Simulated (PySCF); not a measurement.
AlH₂, SMILES [AlH2], multiplicity 2. Coordinates come from a ωB97X-D3(BJ)/def2-TZVPD optimisation. The multiplicity is an assumed one; other spin states were not compared. The isomer is the one that the SMILES or the coordinates give; other isomers of the formula were not compared.

Level of theory: ωB97X-D3(BJ)/def2-TZVPD in PySCF 2.14.0.

Harmonic wavenumbers (cm⁻¹): 778, 1853, 1885. Rotational constants (GHz): 398.7, 133.4, 99.95; symmetry number 2.

Task: Work out the zero-point energy and the ideal-gas rigid-rotor harmonic-oscillator thermochemistry at 298.15 K and 1 atm.

Result: ZPE = ½ Σ hcν = ½ × 4516 cm⁻¹ = 27.01 kJ/mol. H − E(el) = 37.16 kJ/mol. Entropy in J/(mol K): translation 150.74, rotation 56.02, vibration 0.97, spin 5.76, total 213.49. G − E(el) = -26.50 kJ/mol. Cp = 36.30 J/(mol K).
